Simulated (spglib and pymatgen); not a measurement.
## Ba$_{5}$In$_{4}$Bi$_{5}$ structure problem

```cif
data_Ba10Bi10In8
_chemical_formula_sum 'Ba10 In8 Bi10'
_space_group_name_H-M_alt 'P4nc'
_space_group_IT_number 104
_space_group_name_Hall 'P 4 -2n'
_cell_length_a 10.78858
_cell_length_b 10.78858
_cell_length_c 9.15539
_cell_angle_alpha 90.000
_cell_angle_beta 90.000
_cell_angle_gamma 90.000
loop_
_atom_site_label
_atom_site_type_symbol
_atom_site_symmetry_multiplicity
_atom_site_Wyckoff_symbol
_atom_site_fract_x
_atom_site_fract_y
_atom_site_fract_z
_atom_site_occupancy
Ba1 Ba 2 a 0.00000 0.00000 0.19847 1
Ba2 Ba 8 c 0.39471 0.18999 0.37417 1
In1 In 8 c 0.31556 0.42786 0.03103 1
Bi1 Bi 2 a 0.00000 0.00000 0.81215 1
Bi2 Bi 8 c 0.10973 0.30961 0.19259 1
```

### Question
Which lines does a powder of this crystal give with Cu Kα radiation (λ = 1.54184 Å)?

### Answer
Simulated powder pattern, Cu Kα, λ = 1.54184 Å (kinematic, ideal powder, no thermal factors, no anomalous dispersion; the 30 strongest lines at most, above 1 %, up to 2θ = 90°):

```json
[
 {"2θ (°)": "18.39", "d (Å)": "4.825", "I/Imax (%)": "16", "hkl": "(210)"},
 {"2θ (°)": "19.39", "d (Å)": "4.578", "I/Imax (%)": "8.3", "hkl": "(002)"},
 {"2θ (°)": "26.12", "d (Å)": "3.412", "I/Imax (%)": "44", "hkl": "(310)"},
 {"2θ (°)": "26.63", "d (Å)": "3.347", "I/Imax (%)": "15", "hkl": "(301)"},
 {"2θ (°)": "26.85", "d (Å)": "3.321", "I/Imax (%)": "100", "hkl": "(212)"},
 {"2θ (°)": "27.91", "d (Å)": "3.197", "I/Imax (%)": "57", "hkl": "(311)"},
 {"2θ (°)": "30.44", "d (Å)": "2.937", "I/Imax (%)": "39", "hkl": "(103)"},
 {"2θ (°)": "31.45", "d (Å)": "2.844", "I/Imax (%)": "22", "hkl": "(321)"},
 {"2θ (°)": "32.74", "d (Å)": "2.736", "I/Imax (%)": "44", "hkl": "(312)"},
 {"2θ (°)": "37.27", "d (Å)": "2.412", "I/Imax (%)": "22", "hkl": "(420)"},
 {"2θ (°)": "38.59", "d (Å)": "2.333", "I/Imax (%)": "40", "hkl": "(421)"},
 {"2θ (°)": "39.62", "d (Å)": "2.275", "I/Imax (%)": "9.4", "hkl": "(313)"},
 {"2θ (°)": "42.30", "d (Å)": "2.137", "I/Imax (%)": "9.4", "hkl": "(323)"},
 {"2θ (°)": "42.35", "d (Å)": "2.134", "I/Imax (%)": "8.9", "hkl": "(422)"},
 {"2θ (°)": "43.07", "d (Å)": "2.100", "I/Imax (%)": "16", "hkl": "(501)+(431)"},
 {"2θ (°)": "43.78", "d (Å)": "2.068", "I/Imax (%)": "20", "hkl": "(214)"},
 {"2θ (°)": "45.67", "d (Å)": "1.986", "I/Imax (%)": "8.9", "hkl": "(413)"},
 {"2θ (°)": "46.53", "d (Å)": "1.952", "I/Imax (%)": "16", "hkl": "(432)"},
 {"2θ (°)": "51.90", "d (Å)": "1.762", "I/Imax (%)": "15", "hkl": "(503)+(433)"},
 {"2θ (°)": "53.74", "d (Å)": "1.706", "I/Imax (%)": "11", "hkl": "(620)"},
 {"2θ (°)": "54.74", "d (Å)": "1.677", "I/Imax (%)": "12", "hkl": "(621)"},
 {"2θ (°)": "54.81", "d (Å)": "1.675", "I/Imax (%)": "14", "hkl": "(523)"},
 {"2θ (°)": "57.09", "d (Å)": "1.613", "I/Imax (%)": "9.7", "hkl": "(315)"},
 {"2θ (°)": "60.36", "d (Å)": "1.533", "I/Imax (%)": "11", "hkl": "(613)"},
 {"2θ (°)": "60.70", "d (Å)": "1.526", "I/Imax (%)": "8.4", "hkl": "(550)+(710)"},
 {"2θ (°)": "61.63", "d (Å)": "1.505", "I/Imax (%)": "11", "hkl": "(711)"},
 {"2θ (°)": "63.02", "d (Å)": "1.475", "I/Imax (%)": "8.2", "hkl": "(543)"},
 {"2θ (°)": "63.82", "d (Å)": "1.459", "I/Imax (%)": "12", "hkl": "(425)"},
 {"2θ (°)": "64.36", "d (Å)": "1.447", "I/Imax (%)": "11", "hkl": "(552)+(712)"},
 {"2θ (°)": "73.77", "d (Å)": "1.284", "I/Imax (%)": "8.3", "hkl": "(742)+(812)"}
]
```

Structure: Materials Project mp-31407, relaxed with DFT. By spglib and pymatgen, symprec 0.01 Å.
